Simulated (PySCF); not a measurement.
Gas-phase reaction: 2 TaCl4NH2 + O = 2 TaCl3NH + Cl2 + H2O

Energies from PySCF, thermal terms from the rigid-rotor harmonic-oscillator model, ideal gas at 1 bar. † marks an energy on the PBE0/def2-TZVP geometry and frequencies; other levels use their own. Open shells (unrestricted): O (multiplicity 3, electronic degeneracy 9); the rest are closed-shell singlets. Spin-orbit splitting is ignored; it lowers the true energy and changes the entropy of O. B3LYP is the form with VWN-RPA correlation. Ta: scalar-relativistic def2 core potential, no spin-orbit coupling. TaCl4NH2, TaCl3NH: computed as isolated molecules; such fragments, hydroxides, amides, oligomers or adducts are transient or little studied in the gas. The harmonic model lacks anharmonicity and excited electronic states, which grow with temperature; levels with a mode under 35 cm⁻¹ are left out. Soft modes under 120 cm⁻¹ make the harmonic entropy rough for TaCl4NH2, TaCl3NH.

```tsv
level	ΔE electronic, kJ	ΔH°(298 K), kJ	ΔS°(298 K), J/K	ΔG°(1600 K), kJ
B3LYP/def2-TZVP†	-71	-80	162	-313
M06-2X/def2-TZVP†	-44	-53	162	-286
PBE/def2-SVP	-43	-51	161	-280
PBE/def2-TZVP†	-92	-101	162	-333
PBE0/def2-SVP†	6	-3	162	-236
PBE0/def2-TZVP	-42	-51	162	-283
r2SCAN/def2-TZVP†	-17	-26	162	-258
ωB97X-V/def2-TZVP†	-35	-44	162	-277
```
ΔH° is lowest at PBE/def2-TZVP† and highest at PBE0/def2-SVP†. No reference value is set beside these.
